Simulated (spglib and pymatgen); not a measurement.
Space group P4/mbm (No. 127); a = b = 7.3197 Å, c = 4.1876 Å, α = β = γ = 90.00°

```tsv
atom	site	symmetry	x	y	z
La	4g	m.2m	0.1838	0.3162	0.0000
B	8j	m..	0.1729	0.0388	0.5000
B	4e	4..	0.0000	0.0000	0.2064
B	4h	m.2m	0.4112	0.0888	0.5000
```

Question: Generate every atomic position in the conventional cell.

Answer: 20 atoms, in fractional coordinates:

```csv
atom,x,y,z
La,0.1838,0.3162,0.0000
La,0.3162,0.8162,0.0000
La,0.6838,0.1838,0.0000
La,0.8162,0.6838,0.0000
B,0.0388,0.8271,0.5000
B,0.1729,0.0388,0.5000
B,0.3271,0.5388,0.5000
B,0.4612,0.3271,0.5000
B,0.5388,0.6729,0.5000
B,0.6729,0.4612,0.5000
B,0.8271,0.9612,0.5000
B,0.9612,0.1729,0.5000
B,0.0000,0.0000,0.2064
B,0.0000,0.0000,0.7936
B,0.5000,0.5000,0.2064
B,0.5000,0.5000,0.7936
B,0.0888,0.5888,0.5000
B,0.4112,0.0888,0.5000
B,0.5888,0.9112,0.5000
B,0.9112,0.4112,0.5000
```

The structure is the DFT-relaxed one (GGA, GGA+U or r2SCAN) of Materials Project entry mp-7283. Worked out with spglib and pymatgen to 0.01 Å.
